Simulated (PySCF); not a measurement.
PySCF 2.14.0, DF-MP2 (frozen core)/cc-pvtz, df: O=C[C@@H](F)[SiH2]O, 11 atoms. The geometry is a generated start, not checked to be a minimum at this level.

```
Item                                      Result
-------------------------------  ---------------
task                                      df-mp2
basis                                    cc-pvtz
two-electron scheme              density fitting
frozen core                                 true
mf.init_guess                    minao (default)
mf.DIIS                          CDIIS (default)
mf.diis_space                        8 (default)
mf.conv_tol                      1e-09 (default)
basis functions (reference run)              254
```

On 4 threads, 1 BLAS thread. Build: conda-forge: OpenMP (GNU), OpenBLAS with its own threads, libcint, Libxc. Single runs; times are not shown.

Values of mol.max_memory tried: 8000 MB, 4000 MB, 2000 MB, 1000 MB, 500 MB, 300 MB, 200 MB.

Task: Which of these memory settings still run, and by which path?

Result: It runs down to 200 MB, the lowest tried, with the same result. At 8000 MB: fitted integrals in memory. From 300 MB down: fitted integrals in a file.

```csv
mol.max_memory,path,peak memory
8000 MB,fitted integrals in memory,0.44 GiB
4000 MB,fitted integrals in memory,0.44 GiB
2000 MB,fitted integrals in memory,0.44 GiB
1000 MB,fitted integrals in memory,0.44 GiB
500 MB,fitted integrals in memory,0.34 GiB
300 MB,fitted integrals in a file,0.20 GiB
200 MB,fitted integrals in a file,0.17 GiB
```

Peak memory is the kernel's count for the largest process, libraries included and scratch files not.
